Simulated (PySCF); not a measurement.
C₂HF₄, SMILES FC([C](F)F)F, doublet, PBE0/def2-SVP optimised geometry. Atoms within 1.6 Å of the plane z = 0.0 Å (x, y, z in Å): F1 (-1.25, -0.89, -0.88), C2 (-0.70, -0.07, 0.00), F3 (-1.27, 1.11, 0.00), C4 (0.80, -0.07, 0.00), F5 (1.27, 0.59, -1.08), F6 (1.24, 0.55, 1.10), H7 (1.18, -1.11, -0.03).

Computed with unrestricted PBE0/def2-TZVP run with PySCF. Cells within 0.4 Å of a nucleus heavier than hydrogen are left out (blank, or x).

Map of the Laplacian of the electron density (e/bohr⁵), clipped to [-1.50, 1.50] on the plane z = 0.0 Å:

```
|555555555555555555555555555|
|555555555555555555555555555|
|555555555555555555555555555|
|555555555555555555555555555|
|555555555555555555555555555|
|555555555555555555555555555|
|555555667765555555555555555|
|555556799986555555555555555|
|55555694xx97655555555555555|
|5555569xxx78655556655555555|
|55555686xx87666666665555555|
|555555798556666666665555555|
|5555556664xx4446x7665555555|
|555555566xxx121xxx665555555|
|5555555667xx232xxx565555555|
|555555566556555410465555555|
|555555566666666531355555555|
|555555566666555540055555555|
|555555556665555554555555555|
|555555555555555555555555555|
|555555555555555555555555555|
|555555555555555555555555555|
|555555555555555555555555555|
|555555555555555555555555555|
|555555555555555555555555555|
|555555555555555555555555555|
|555555555555555555555555555|
```
Scale: ten equal steps from -1.50 (start of '0') to 1.23 (end of '9'), in the order '0123456789'; x runs from -3.50 to 3.50, y from -3.50 (bottom) to 3.50 (top).
